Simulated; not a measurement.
Input for the program: R-CCSD(T)/cc-pV(T+d)Z on CH6AlNO (SMILES C[O][AlH][NH2]). Files ending in .json are basis or fitting sets from the Basis Set Exchange.

Input for the program:
```yaml
crystal:
  periodic: [false, false, false]
  atoms:
    - {symbol: C, position_ang: [-1.76975903, -0.08541399, 0.16710836]}
    - {symbol: O, position_ang: [-0.79860838, 0.66549810, -0.51336186]}
    - {symbol: Al, position_ang: [0.88665923, 0.68706241, -0.62156047]}
    - {symbol: N, position_ang: [1.86791555, -0.46988550, 0.29100723]}
    - {symbol: H, position_ang: [-2.38157565, 0.57132246, 0.79271730]}
    - {symbol: H, position_ang: [-1.33188188, -0.85565761, 0.81356018]}
    - {symbol: H, position_ang: [-2.43086268, -0.58254242, -0.54909599]}
    - {symbol: H, position_ang: [1.56033086, 1.75428867, -1.54825480]}
    - {symbol: H, position_ang: [2.87528477, -0.49650768, 0.26020362]}
    - {symbol: H, position_ang: [1.52249722, -1.18816442, 0.90767642]}
basis:
  gaussian:
    orbitals: cc-pV_T+d_Z.json
magnetization: {spin_polarized: false}
correlation: {method: ccsd_t, electrons: outside_noble_gas}
scf: {lower_state_search: off}
```

The log:

```
WARN dft: RAYON_NUM_THREADS=1 ignored (pool sized by the plan → 1); use --threads N
Functional definition: HF
these checks for a lower state are left out or cut short: stability, starts, cluster_reference, orbital_swaps, neighbouring_geometries, increment
integrals: 0.97 GiB planned
1226 factors; integrals over basis functions are off by at most 9.9e-4 eV
mean field: 0.60 GiB planned
mean field evaluation 1: about -11226.5893 eV, gradient 4.9e1 eV
mean field evaluation 2: about -11226.7175 eV, gradient 4.9e1 eV
mean field evaluation 4: about -11231.4858 eV, gradient 3.6e0 eV
mean field evaluation 8: about -11231.5391 eV, gradient 3.2e-1 eV
mean field -11231.53942477 eV, -412.7514608493 hartree, gradient 1.3e-6 eV, S^2 0.000000; 0 other end points of the search recorded, 0 dependent functions left out
8 core orbitals not correlated
reference -11231.53942477 eV, -412.7514608493 hartree; 12, 12 occupied and 193, 193 virtual orbitals, 1226 factors
second order -19.35721042 eV of doubles, -0.00000000 eV of singles
coupled cluster: 1.39 GiB planned
cycle   1  -19.63230257 eV  change   -2.8e-1 eV  update   9.1e-2
cycle   2  -20.09172040 eV  change   -4.6e-1 eV  update   2.7e-2
cycle   3  -20.20069822 eV  change   -1.1e-1 eV  update   1.4e-2
cycle   4  -20.19033628 eV  change    1.0e-2 eV  update   3.6e-3
cycle   5  -20.18964110 eV  change    7.0e-4 eV  update   1.8e-3
cycle   6  -20.19034524 eV  change   -7.0e-4 eV  update   5.2e-4
cycle   7  -20.19000513 eV  change    3.4e-4 eV  update   1.9e-4
cycle   8  -20.18993504 eV  change    7.0e-5 eV  update   5.2e-5
cycle   9  -20.18994591 eV  change   -1.1e-5 eV  update   1.8e-5
perturbative correction -0.71911204 eV, -0.0264268800 hartree
Total energy: -11252.44848271 eV, -413.5198545561 hartree
Checks for a lower state left out: stability, starts, cluster_reference, orbital_swaps, neighbouring_geometries, increment
```

The run converged.

Cost: very roughly 3 core-minutes.
